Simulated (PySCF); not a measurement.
Gas-phase reaction: Ba + Cl₂ = BaCl₂

Method: PySCF energies (xtb for GFN2) plus ideal-gas RRHO corrections (1 bar). 'Table' is the NASA 1993 thermochemical table (part measured, part estimated). † marks an energy on the PBE0/def2-TZVP geometry and frequencies; other levels use their own. CCSD(T) freezes the core. All species are closed-shell singlets. B3LYP is the form with VWN-RPA correlation. Ba: scalar-relativistic def2 core potential, no spin-orbit coupling. CCSD(T) isn't extrapolated to the basis-set limit. The table's entry may be an old estimate for BaCl₂ (not checked at source).

| level | ΔH°(298 K), kJ |
|---|---|
| table | -677.8 |
| B3LYP/def2-TZVP† | -658.8 |
| CCSD(T)/def2-SVP† | -630.4 |
| CCSD(T)/def2-TZVPP† | -659.0 |
| GFN2-xTB | [?] |
| PBE/def2-TZVP† | -652.5 |
| PBE0/def2-QZVP† | -683.2 |
| PBE0/def2-SVP† | -699.4 |
| PBE0/def2-TZVP | [?] |
| LDA/def2-TZVP† | [?] |
| ωB97M-V/def2-TZVP† | -665.9 |
| ωB97X-V/def2-TZVP† | [?] |

Question: Fill in the missing entries.

Answer: 
- GFN2-xTB, ΔH°(298 K), kJ: -401.9
- PBE0/def2-TZVP, ΔH°(298 K), kJ: -673.5
- LDA/def2-TZVP†, ΔH°(298 K), kJ: -654.0
- ωB97X-V/def2-TZVP†, ΔH°(298 K), kJ: -696.5
